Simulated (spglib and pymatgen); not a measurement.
# Pr(SiRh)$_{2}$ structure problem

An unreduced description of a crystal follows.

```
Pr(SiRh)2
1.0
    0.68012     2.19237     5.39282
    0.81180    -5.05445    -2.85395
    4.24644     2.24611     3.35772
Pr Rh Si
1 2 2
Direct
  0.35043   0.60437   0.06391
  0.85043   0.85437   0.31391
  0.85043   0.35437   0.81391
  0.35043   0.23099   0.43729
  0.35043   0.97775   0.69053
```

Problem. Reduce this cell to its standard setting and name the space group.

Solution. Tetragonal, point group 4/mmm, Pearson symbol tI10; the primitive cell holds 5 atoms. Sites, in one of the equivalent choices of origin:

Space group I4/mmm (No. 139); a = b = 4.1065 Å, c = 10.1823 Å, α = β = γ = 90.00°

```tsv
atom	site	symmetry	x	y	z
Pr	2a	4/mmm	0.0000	0.0000	0.0000
Si	4e	4mm	0.0000	0.0000	0.3734
Rh	4d	-4m2	0.0000	0.5000	0.2500
```

Structure: Materials Project mp-4815, relaxed with DFT. Worked out with spglib and pymatgen to 0.01 Å.
